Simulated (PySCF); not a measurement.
Gas-phase reaction: Au₂ + H₂ → 2 AuH

Computed with PySCF (xtb for GFN2) and rigid-rotor harmonic-oscillator thermochemistry at 1 bar. † marks an energy on the PBE0/def2-TZVP geometry and frequencies; other levels use their own. CCSD(T) freezes the core. All species are closed-shell singlets. B3LYP is the form with VWN-RPA correlation. Au: scalar-relativistic def2 core potential, no spin-orbit coupling. CCSD(T) isn't extrapolated to the basis-set limit. Warning, large T1 diagnostic: Au₂, AuH (CCSD(T)/def2-SVP†).

```tsv
level	ΔH°(298 K), kJ
B3LYP/def2-TZVP†	[?]
BLYP/def2-TZVP†	51
CCSD(T)/def2-SVP†	[?]
GFN2-xTB	-66
PBE/def2-TZVP†	45
ωB97M-V/def2-TZVP†	[?]
```

Fill in the missing entries.


- B3LYP/def2-TZVP†, ΔH°(298 K), kJ: 61
- CCSD(T)/def2-SVP†, ΔH°(298 K), kJ: 45
- ωB97M-V/def2-TZVP†, ΔH°(298 K), kJ: 62
